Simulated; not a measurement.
Worked example: self-consistent single point of the (110) slab of SiO2 (cut from a parent of space group no. 136; 12 atoms in the cell).

Computed with PBE, PAW files (plane waves).

```
O2Si
1.0
    2.72150     0.00000     0.00000
    0.00000     6.04887     0.00000
    0.00000     0.00000    15.30600
Si O
4 8
Direct
  0.50000   0.25000   0.40222
  0.00000   0.75000   0.40222
  0.50000   0.75000   0.59779
  0.00000   0.25000   0.59779
  0.00000   0.25000   0.32667
  0.00000   0.25000   0.47777
  0.50000   0.55684   0.40222
  0.50000   0.94316   0.40222
  0.00000   0.75000   0.52223
  0.00000   0.75000   0.67333
  0.50000   0.05684   0.59779
  0.50000   0.44316   0.59779
```

Reference input (self-consistent single point, DFT, PBE, plane waves, PAW files): basis.ecutwfc = 420 eV; kpoints.mp_grid.grid = 8 4 1; hamiltonian.xc = pbe; hamiltonian.pseudopotentials = {kind: paw} (the program's default PAW files); scf.occupations.method = fermi_dirac; scf.occupations.width = 0.1 eV; efield.axis = 3; efield.dipole_correction = true. This run's input differs from it in these lines:

Input for the program:
```diff
@@ -20,3 +20,3 @@
 basis:
-  ecutwfc: 420.0
+  ecutwfc: 545.0
 kpoints:
```

Log, with long lists cut:

```
SCF iter   1: F=—  HF=-7101.281231 eV  |F-HF|=—  |Δ(HF+E_count)|=         —  Δρ=1.23e-1  dr2=3.80e1  ethr=3.10e-3  p=0.000 e·Å  D=6.79e-11 V/Å  ΔV_dip=-0.00 eV  dr2_dipole=1.81e-7  V_vac-E_F(+/−)=8.35/8.35 eV  ⟨swp⟩=9.0  Hψ=3868  notcnv=0  defer=23
all-band conjugate gradients solve this SCF's bands
efield: sawtooth ramp at fractional position 0.9500 (placed from the atoms, in the widest stretch of the axis that holds none …
   [... lines left out ...]
WARN: efield: at this solve's end the planar-averaged density reaches 1.10e-5 e/Å³ inside the ramp window [0.8847, 0.1153] (bound 1e-5 e/Å³) …
SCF 1 converged in 10 iterations: F = -7089.760158 eV  dr2 = 3.81e-8
Free energy (F): -7089.760158 eV
Internal energy: -7089.759007 eV  (E = F + TS)
E sigma→0 (E₀):  -7089.759583 eV
Entropy (-TS):   -0.001151 eV (-0.096 meV/atom)
Fermi energy:    0.589045 eV
Dipole field:    D = 0.000022 V/Å  (p = 0.000031 e·Å, saw-weighted, corrected)
Work function:   Φ+ = 6.3484 eV   Φ− = 6.3488 eV
Levels:          The Fermi level and band energies are counted from a zero that moves with the ramp; work functions are not
Vacuum region:   at the solve's end the planar-averaged density reaches 1.10e-5 e/Å³ inside the ramp window [0.8847, 0.1153] (bound 1e-5 e/Å³)
--- Forces (eV/Å), atoms counted from 1 ---
  atom   1  Si     0.00000000     0.00000000    -4.99108153
  atom   2  Si     0.00000000     0.00000000     4.37666757
   [... lines left out ...]
  atom   6  O      0.00000000     0.00000000     2.16554145
  atom   7  O      0.00000000     2.28587259    -1.53217833
  atom   8  O      0.00000000    -2.28587259    -1.53217833
  atom   9  O      0.00000000     0.00000000    -2.16252890
  atom  10  O      0.00000000     0.00000000    -2.27768750
  atom  11  O      0.00000000     2.28592260     1.53215593
  atom  12  O      0.00000000    -2.28592260     1.53215593
```

The run converged in 10 iterations. Against the reference run the free energy drops by 2.2 meV/atom, the largest force stays at 4.991 eV/Å and the gap on the mesh moves little (1.166 to 1.167 eV).

The starting cell comes from a database of computed structures (which also holds hypothetical and non-ambient phases and stackings), without a prior relaxation at this level. The slab is cut from that crystal, and its faces are unrelaxed. Its lattice was rescaled in the plane by a random factor within 2.5 % of one. Spin polarisation is off, though cut faces can carry moments; a gap of a slab can lie between surface states. Forces in this geometry exceed 1 eV/Å.
